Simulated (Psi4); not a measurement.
Computed with SAPT0/jun-cc-pVDZ, all electrons correlated (Psi4).

Psi4 input:

```
molecule {
0 1
C -0.49776563 0.02294983 -0.00024423
S 1.19291498 0.70497302 0.00638176
H -1.16934250 0.87970435 0.00576513
H -0.68604192 -0.57616709 0.88807311
H -0.68456800 -0.56248382 -0.89794664
H 1.84480307 -0.46897628 -0.00202912
--
1 1
Na 2.03425244 2.19012734 -2.77724201
units angstrom
symmetry c1
no_reorient
no_com
}
set basis jun-cc-pvdz
set scf_type df
set freeze_core false
energy('sapt0')
```

Part of the output:

```
    SAPT Results
  --------------------------------------------------------------------------------------------------------
    Electrostatics                -17.65526967 [mEh]     -11.07884898 [kcal/mol]     -46.35390412 [kJ/mol]
      Elst10,r                    -17.65526967 [mEh]     -11.07884898 [kcal/mol]     -46.35390412 [kJ/mol]

    Exchange                        2.45764951 [mEh]       1.54219835 [kcal/mol]       6.45255789 [kJ/mol]
      Exch10                        2.45764951 [mEh]       1.54219835 [kcal/mol]       6.45255789 [kJ/mol]
      Exch10(S^2)                   2.45583717 [mEh]       1.54106109 [kcal/mol]       6.44779961 [kJ/mol]

    Induction                      -9.48868297 [mEh]      -5.95423846 [kcal/mol]     -24.91253370 [kJ/mol]
      Ind20,r                     -13.46578295 [mEh]      -8.44990637 [kcal/mol]     -35.35440825 [kJ/mol]
      Exch-Ind20,r                  3.92114094 [mEh]       2.46055309 [kcal/mol]      10.29495412 [kJ/mol]
      delta HF,r (2)                0.05595904 [mEh]       0.03511483 [kcal/mol]       0.14692044 [kJ/mol]

    Dispersion                     -0.05532538 [mEh]      -0.03471720 [kcal/mol]      -0.14525678 [kJ/mol]
      Disp20                       -0.06616959 [mEh]      -0.04152205 [kcal/mol]      -0.17372825 [kJ/mol]
      Exch-Disp20                   0.01084421 [mEh]       0.00680484 [kcal/mol]       0.02847147 [kJ/mol]
      Disp20 (SS)                  -0.03308480 [mEh]      -0.02076102 [kcal/mol]      -0.08686412 [kJ/mol]
      Disp20 (OS)                  -0.03308480 [mEh]      -0.02076102 [kcal/mol]      -0.08686412 [kJ/mol]
      Exch-Disp20 (SS)              0.00820319 [mEh]       0.00514758 [kcal/mol]       0.02153747 [kJ/mol]
      Exch-Disp20 (OS)              0.00264102 [mEh]       0.00165727 [kcal/mol]       0.00693400 [kJ/mol]

  Total HF                        -24.68630313 [mEh]     -15.49088909 [kcal/mol]     -64.81387993 [kJ/mol]
  Total SAPT0                     -24.74162851 [mEh]     -15.52560629 [kcal/mol]     -64.95913671 [kJ/mol]
```
